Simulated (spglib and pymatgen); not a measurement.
```cif
data_B4Rh8
_chemical_formula_sum 'B4 Rh8'
_space_group_name_H-M_alt 'Pnma'
_space_group_IT_number 62
_space_group_name_Hall '-P 2ac 2n'
_cell_length_a 5.39988
_cell_length_b 3.84564
_cell_length_c 6.78834
_cell_angle_alpha 90.000
_cell_angle_beta 90.000
_cell_angle_gamma 90.000
loop_
_atom_site_label
_atom_site_type_symbol
_atom_site_symmetry_multiplicity
_atom_site_Wyckoff_symbol
_atom_site_fract_x
_atom_site_fract_y
_atom_site_fract_z
_atom_site_occupancy
B1 B 4 c 0.23274 0.25000 0.89915 1
Rh1 Rh 4 c 0.00692 0.25000 0.14932 1
Rh2 Rh 4 c 0.12493 0.25000 0.59651 1
```

Question: How many optical modes are there at Γ, of which symmetry, and which show in IR and Raman spectra?

Answer: Point group mmm, 12 atoms in the primitive cell, 36 modes. Γ = 6Ag + 3B1g + 6B2g + 3B3g + 3Au + 6B1u + 3B2u + 6B3u. Acoustic: B1u + B2u + B3u. IR active: 5B1u + 2B2u + 5B3u. Raman active: 6Ag + 3B1g + 6B2g + 3B3g. Silent: 3Au. (Labels as in phonopy's character tables, standard setting.)

The structure is the DFT-relaxed one (GGA, GGA+U or r2SCAN) of Materials Project entry mp-21502. By spglib and pymatgen, symprec 0.01 Å.
